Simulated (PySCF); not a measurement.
Gas-phase reaction: 2 BF2 = BF + BF3

Computed with PySCF (xtb for GFN2) and rigid-rotor harmonic-oscillator thermochemistry at 1 bar. Table values come from the NASA 1993 polynomials. After a fit of one offset per element over all species, the range-separated, M06-2X, PBE0/def2-QZVP and CCSD(T)/def2-TZVPP enthalpies, where run, lie to one side of the table for BF2 (+92 kJ/mol): a fault of the table's entry, another state or a shared error of the levels is possible; this was not checked at source. † marks an energy on the PBE0/def2-TZVP geometry and frequencies; other levels use their own. MP2 and CCSD(T) freeze the core. Open shells (unrestricted): BF2 (multiplicity 2); the rest are closed-shell singlets. GFN2 has no spin-polarisation term. For this reaction the table lies outside the span of B3LYP, CCSD(T), M06-2X, MP2, PBE0, r2SCAN, ωB97M-V, ωB97X-V in their largest bases here; which side is off was not settled. MP2 isn't extrapolated to the basis-set limit; its ΔH°(298 K) is -226.8 kJ in def2-SVP and -227.6 kJ in def2-TZVPP. CCSD(T) isn't extrapolated to the basis-set limit; its ΔH°(298 K) is -251.3 kJ in def2-SVP and -250.3 kJ in def2-TZVPP. The harmonic model lacks anharmonicity and excited electronic states, which grow with temperature; levels with a mode under 35 cm⁻¹ are left out. The table's entry may be an old estimate for BF2, BF (not checked at source).

ΔH° and ΔS° at 298 K: table -72 kJ, -39 J/K; CCSD(T)/def2-TZVPP† -250 kJ, -38 J/K; GFN2-xTB -212 kJ, -37 J/K; HF/def2-TZVP† -170 kJ, -38 J/K; MP2/def2-SVP† -227 kJ, -38 J/K.

With the heat capacities included, give log10 K at 600, 800, 1000, 1200, 1600 K for each.


```
T (K)  table  CCSD(T)/def2-TZVPP†  GFN2-xTB  HF/def2-TZVP†  MP2/def2-SVP†
-----  -----  -------------------  --------  -------------  -------------
600      4.2                 19.8      16.6           12.9           17.8
800      2.6                 14.4      12.0            9.2           12.9
1000     1.7                 11.1       9.2            7.0            9.9
1200     1.1                  9.0       7.4            5.5            8.0
1600     0.3                  6.3       5.1            3.7            5.5
```
Ten kJ in ΔG° is worth 0.87 decades in K at 600 K and 0.33 at 1600 K. Holding ΔH° and ΔS° at their 298 K values would give 0.3 (table), 6.2 (CCSD(T)/def2-TZVPP†), 5.0 (GFN2-xTB) at 1600 K.
